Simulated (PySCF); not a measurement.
CH4O2Si, SMILES C(O)([SiH3])=O. Atoms are numbered in the order given.

```xyz
8

O      1.0108     1.3000     0.2145
C      0.5420     0.1997     0.0733
O      1.3031    -0.9152     0.0656
Si    -1.3309    -0.1970    -0.1591
H      2.2255    -0.6288     0.1905
H     -1.5087    -0.9214    -1.4470
H     -2.0723     1.0894    -0.1671
H     -1.7749    -1.0587     0.9703
```

Geometry: ωB97X-D3(BJ)/def2-SVP. The values are those of a single conformer.

Two levels are set side by side: PBE/pcSseg-1 (PySCF) and KT2/pcSseg-1 (PySCF). GIAO shifts against H2O (¹⁷O), TMS (²⁹Si), TMS (¹H), TMS (¹³C) at the same level; non-relativistic, no solvent, atoms listed together averaged. Differences are taken from unrounded values.

```csv
quantity,KT2,PBE,PBE minus KT2
δ(¹⁷O) of O1 (ppm),496.6,524.9,28.3
δ(¹³C) of C2 (ppm),169.4,178.3,8.9
δ(¹⁷O) of O3 (ppm),248.1,261.1,13.0
δ(²⁹Si) of Si4 (ppm),-84.1,-85.9,-1.9
δ(¹H) of H5 (ppm),6.26,6.45,0.20
```

Rough cost on one machine, each run with all the roots and properties that it gave: KT2 against PBE within a factor of 2.
